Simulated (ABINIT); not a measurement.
**Worked example: self-consistent single point of Tc (P-1, 2 atoms in the cell) in ABINIT**

Method of the run: PBE, norm-conserving pseudopotentials (PseudoDojo nc-sr-05 PBE standard) (plane waves; ABINIT).

Input:

```
# Tc, PseudoDojo nc-sr-05 PBE standard
pp_dirpath "./"
pseudos "Tc.upf"
acell 2.7365800000 2.7365801736 4.3949000000 Angstrom
rprim
         1.0000000000   -0.0000000000    0.0000000000
        -0.4999999683    0.8660254221    0.0000000000
         0.0000000000    0.0000000000    1.0000000000
natom 2
ntypat 1
znucl 43
typat 1 1
xred
         0.3316820000    0.6654890000    0.2524870000
         0.6683180000    0.3345110000    0.7475130000
ecut 84 Ry
ixc 11
occopt 3
tsmear 0.1 eV
nband 21
kptopt 1
ngkpt 10 10 6
nshiftk 1
shiftk 0 0 0
nstep 100
tolvrs 1.0e-12
prtwf 0
prtden 0
```

Output, abridged:

```
 Symmetries : space group P-1 (#  2); Bravais aP (primitive triclinic)

 -outvars: echo values of preprocessed input variables --------
            acell      5.1713867407E+00  5.1713870688E+00  8.3051573814E+00 Bohr
             ecut      4.20000000E+01 Hartree
              ixc          11
         kptrlatt       10    0    0      0   10    0      0    0    6
          kptrlen      4.98309443E+01
            natom           2
            nband          21
            ngfft          32      32      50
             nkpt         304
            nstep         100
             nsym           2
           ntypat           1
           occopt           3
            rprim      1.0000000000E+00 -0.0000000000E+00  0.0000000000E+00
                      -4.9999996830E-01  8.6602542210E-01  0.0000000000E+00
                       0.0000000000E+00  0.0000000000E+00  1.0000000000E+00
          spgroup           2
           tolvrs      1.00000000E-12
           tsmear      3.67493254E-03 Hartree
            typat      1  1
             xred      3.3168200000E-01  6.6548900000E-01  2.5248700000E-01
                       6.6831800000E-01  3.3451100000E-01  7.4751300000E-01
            znucl       43.00000

== DATASET  1 ==================================================================

 Exchange-correlation functional for the present dataset will be:
  GGA: Perdew-Burke-Ernzerhof functional - ixc=11
 Citation for XC functional:
  J.P.Perdew, K.Burke, M.Ernzerhof, PRL 77, 3865 (1996)

 Real(R)+Recip(G) space primitive vectors, cartesian coordinates (Bohr,Bohr^-1):
 R(1)=  5.1713867  0.0000000  0.0000000  G(1)=  0.1933717  0.1116432  0.0000000
 R(2)= -2.5856934  4.4785527  0.0000000  G(2)=  0.0000000  0.2232864  0.0000000
 R(3)=  0.0000000  0.0000000  8.3051574  G(3)=  0.0000000  0.0000000  0.1204071
 Unit cell volume ucvol=  1.9235017E+02 bohr^3
 Angles (23,13,12)=  9.00000000E+01  9.00000000E+01  1.19999998E+02 degrees

 getcut: wavevector=  0.0000  0.0000  0.0000  ngfft=  32  32  50
         ecut(hartree)=     42.000   => boxcut(ratio)=   2.06363

12 -101130 2 -1 1492                          pspcod,pspxc,lmax,lloc,mmax
     nproj     2     2     2

   9.46559806E+02                                ecore*ucvol(ha*bohr**3)

_setup2: Arith. and geom. avg. npw (full set) are    2501.122    2501.105

--- !BeginCycle
solver: {iscf: 7, nstep: 100, nline: 4, wfoptalg: 0, }
tolerances: {tolvrs: 1.00E-12, }
...

     iter   Etot(hartree)      deltaE(h)  residm     vres2
 ETOT  1  -169.59872661135    -1.696E+02 3.096E-01 5.671E+01
 ETOT  2  -169.68978009708    -9.105E-02 5.285E-02 2.303E+01
 ETOT  3  -169.69523720386    -5.457E-03 8.180E-03 3.512E-02
 ETOT  4  -169.69524307011    -5.866E-06 5.759E-03 1.547E-03
 ETOT  5  -169.69524318808    -1.180E-07 3.490E-03 1.608E-04
 ETOT  6  -169.69524320182    -1.374E-08 2.050E-03 1.724E-06
 ETOT  7  -169.69524320207    -2.566E-10 2.753E-03 1.142E-08
 ETOT  8  -169.69524320207    -6.821E-13 1.283E-03 3.048E-10
 ETOT  9  -169.69524320208    -8.527E-13 8.989E-04 2.721E-12
 ETOT 10  -169.69524320207     4.832E-13 6.043E-04 4.570E-14

 At SCF step   10       vres2   =  4.57E-14 < tolvrs=  1.00E-12 =>converged.

 Cartesian components of stress tensor (hartree/bohr^3)
  sigma(1 1)= -1.77862075E-04  sigma(3 2)=  9.35793059E-07
  sigma(2 2)= -1.69149012E-04  sigma(3 1)=  9.81663712E-07
  sigma(3 3)= -1.20977065E-04  sigma(2 1)= -4.51564782E-06

 ----iterations are completed or convergence reached----

 reduced coordinates (array xred) for    2 atoms
       0.331682000000      0.665489000000      0.252487000000
       0.668318000000      0.334511000000      0.747513000000
 cartesian forces (eV/Angstrom) at end:
    1      0.01886721918876     0.01824561262191    -0.02625718397212
    2     -0.01886721918876    -0.01824561262191     0.02625718397212
 frms,max,avg= 2.1434505E-02 2.6257184E-02   0.000E+00  0.000E+00  0.000E+00 e/A
 length scales=  5.171386740732  5.171387068789  8.305157381419 bohr
              =  2.736580000000  2.736580173600  4.394900000000 angstroms
 Fermi (or HOMO) energy (hartree) =   0.67031   Average Vxc (hartree)=  -0.52235
 Eigenvalues (hartree) for nkpt= 304  k points:
 kpt#   1, nband= 21, wtk=  0.00167, kpt=  0.0000  0.0000  0.0000 (reduced coord)
  -1.78550   -1.77653   -0.77958   -0.73829   -0.73816   -0.73140   -0.73125   -0.73010
   0.40130    0.47017    0.61290    0.61333    0.61499    0.63911    0.63972    0.66539
   0.66713    0.73184    0.76305    0.76519    1.07861
      occupation numbers for kpt#   1
   2.00000    2.00000    2.00000    2.00000    2.00000    2.00000    2.00000    2.00000
   2.00000    2.00000    2.00000    2.00000    2.00000    1.99959    1.99951    1.58477
   1.40781    0.00000    0.00000    0.00000    0.00000
 prteigrs : prtvol=0 or 1, do not print more k-points.

--- !EnergyTerms
comment             : Components of total free energy in Hartree
kinetic             :  5.41873450981941E+01
hartree             :  2.21819796561157E+01
xc                  : -2.71998933629946E+01
Ewald energy        : -1.41817321377213E+02
psp_core            :  4.92102406231017E+00
local_psp           : -1.02572908267297E+02
non_local_psp       :  2.06071335377776E+01
internal            : -1.69692640653108E+02
'-kT*entropy'       : -2.60254896717834E-03
total_energy        : -1.69695243202075E+02
total_energy_eV     : -4.61764240198772E+03
band_energy         : -8.12228119471262E+00
...

-Cartesian components of stress tensor (GPa)         [Pressure=  4.5896E+00 GPa]
- sigma(1 1)= -5.23288202E+00  sigma(3 2)=  2.75319777E-02
- sigma(2 2)= -4.97653491E+00  sigma(3 1)=  2.88815387E-02
- sigma(3 3)= -3.55926754E+00  sigma(2 1)= -1.32854923E-01

 Calculation completed.
```

The run converged in 10 iterations.

The starting cell comes from a database of computed structures (which also holds hypothetical and non-ambient phases and stackings), without a prior relaxation at this level. Its atoms were displaced at random from the sites of space group no. 194. Spin polarisation is off. With a pressure of about 5 GPa the cell is away from its equilibrium volume at this level.

Cost on one core of a shared machine: roughly 4 min.
